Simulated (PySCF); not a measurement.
Gas-phase reaction: BF₃ + 2 HF ⇌ BH₂F + 2 F₂

Method: PySCF energies plus ideal-gas RRHO corrections (1 bar). † marks an energy on the PBE0/def2-TZVP geometry and frequencies; other levels use their own. MP2 freezes the core. All species are closed-shell singlets. BH₂F: computed as isolated molecules; such fragments, hydroxides, amides, oligomers or adducts are transient or little studied in the gas. MP2 isn't extrapolated to the basis-set limit.

```tsv
level	ΔH°(298 K), kJ
M06-2X/def2-TZVP†	1392
MP2/def2-SVP†	[?]
MP2/def2-TZVPP†	[?]
PBE/def2-SVP	[?]
PBE/def2-TZVP†	1279
PBE0/def2-SVP†	[?]
PBE0/def2-TZVP	1342
r2SCAN/def2-TZVP†	1335
```

Question: What belongs in the gaps?

Answer: 
- MP2/def2-SVP†, ΔH°(298 K), kJ: 1402
- MP2/def2-TZVPP†, ΔH°(298 K), kJ: 1430
- PBE/def2-SVP, ΔH°(298 K), kJ: 1253
- PBE0/def2-SVP†, ΔH°(298 K), kJ: 1329
